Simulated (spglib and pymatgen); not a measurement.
A powder of Ba2NdNb(CuO4)2 is tetragonal.

Simulated powder pattern, Co Kα, λ = 1.79026 Å (kinematic, ideal powder, no thermal factors, no anomalous dispersion; the 18 strongest lines at most, above 1 %, up to 2θ = 90°):

| 2θ (°) | I/Imax (%) |
|---|---|
| 25.85 | 7.1 |
| 31.04 | 6.9 |
| 36.59 | 100 |
| 36.88 | 53 |
| 43.07 | 6.6 |
| 43.32 | 13 |
| 45.34 | 13 |
| 52.27 | 7.2 |
| 53.15 | 33 |
| 65.68 | 11 |
| 66.25 | 37 |
| 68.17 | 5.1 |
| 70.71 | 5.6 |
| 70.90 | 6.0 |
| 74.23 | 5.0 |
| 77.78 | 8.8 |
| 78.49 | 10 |
| 89.86 | 8.8 |

Question: Index the lines and give the lattice centring and cell parameters.

Answer: Centring P, a = b = 4.0021 Å, c = 12.1931 Å, α = β = γ = 90.00°. Lines: 25.85° (100), 31.04° (102), 36.59° (103), 36.88° (110), 43.07° (005), 43.32° (104), 45.34° (113), 52.27° (006), 53.15° (200), 65.68° (116), 66.25° (213), 68.17° (107), 70.71° (205), 70.90° (214), 74.23° (117), 77.78° (206), 78.49° (220), 89.86° (303). The structure behind the pattern has space group P4/mmm (No. 123); the lines alone need not fix it.

Structure: Materials Project mp-10062, relaxed with DFT. (spglib and pymatgen; tolerance 0.01 Å.)
